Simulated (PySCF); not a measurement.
Gas-phase reaction: 2 vinylsilane + 3 C3H8 = Si2C + 6 C2H6

Computed with PySCF and rigid-rotor harmonic-oscillator thermochemistry at 1 bar. † marks an energy on the PBE0/def2-TZVP geometry and frequencies; other levels use their own. CCSD(T) freezes the core. All species are closed-shell singlets. CCSD(T) isn't extrapolated to the basis-set limit.

PBE/def2-SVP gives ΔH°(298 K) = 178 kJ.

Task: What do CCSD(T)/def2-TZVPP†, r2SCAN/def2-TZVP†, BLYP/def2-TZVP† give?

Result: CCSD(T)/def2-TZVPP†: 184 kJ; r2SCAN/def2-TZVP†: 200 kJ; BLYP/def2-TZVP†: 131 kJ. For scale, ΔH°(298 K) is 178 kJ at this level, 188 kJ at ωB97M-V/def2-TZVP†, and runs from 131 to 345 kJ over the 20 levels computed († marks an energy on the PBE0/def2-TZVP geometry).
